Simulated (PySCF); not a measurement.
Gas-phase reaction: 2 GaNH₂ + N₂H₂ ⇌ Ga₂H₆ + 2 N₂

Energies from PySCF, thermal terms from the rigid-rotor harmonic-oscillator model, ideal gas at 1 bar. † marks an energy on the PBE0/def2-TZVP geometry and frequencies. MP2 freezes the core. All species are closed-shell singlets. B3LYP is the form with VWN-RPA correlation. Ga: all electrons, no relativistic terms. GaNH₂, Ga₂H₆: computed as isolated molecules; such fragments, hydroxides, amides, oligomers or adducts are transient or little studied in the gas. MP2 isn't extrapolated to the basis-set limit.

```tsv
level	ΔH°(298 K), kJ
B3LYP/def2-TZVP†	…
MP2/def2-SVP†	-319
MP2/def2-TZVPP†	-273
PBE0/def2-SVP†	…
r2SCAN/def2-TZVP†	-222
```

Q: Some entries are withheld; supply them.

A: 
- B3LYP/def2-TZVP†, ΔH°(298 K), kJ: -175
- PBE0/def2-SVP†, ΔH°(298 K), kJ: -192
